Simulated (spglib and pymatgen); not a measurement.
# Ca3Eu in P6₃/mmc

Space group P6₃/mmc (No. 194); a = 7.9248 Å, b = 7.9248 Å, c = 6.5304 Å, α = 90.00°, β = 90.00°, γ = 120.00°

```tsv
atom	site	symmetry	x	y	z
Ca	6h	mm2	0.1666	0.3331	0.2500
Eu	2d	-6m2	0.6667	0.3333	0.2500
```

The cell is strained by +3 % along [001]; perpendicular directions and fractional coordinates are kept.

**Question.** Which space group has the crystal after this change?

**Answer.** Hexagonal, point group 6/mmm (order 24, from 24), Pearson symbol hP8. Sites in one of the equivalent settings:

Space group P6₃/mmc (No. 194); a = 7.925 Å, b = 7.925 Å, c = 6.726 Å, α = 90.00°, β = 90.00°, γ = 120.00°

| atom | site | symmetry | x | y | z |
|---|---|---|---|---|---|
| Ca | 6h | mm2 | 0.1666 | 0.3331 | 0.2500 |
| Eu | 2d | -6m2 | 0.6667 | 0.3333 | 0.2500 |

Coordinates from mp-1183960 of the Materials Project (computed, not measured). Worked out with spglib and pymatgen to 0.01 Å.
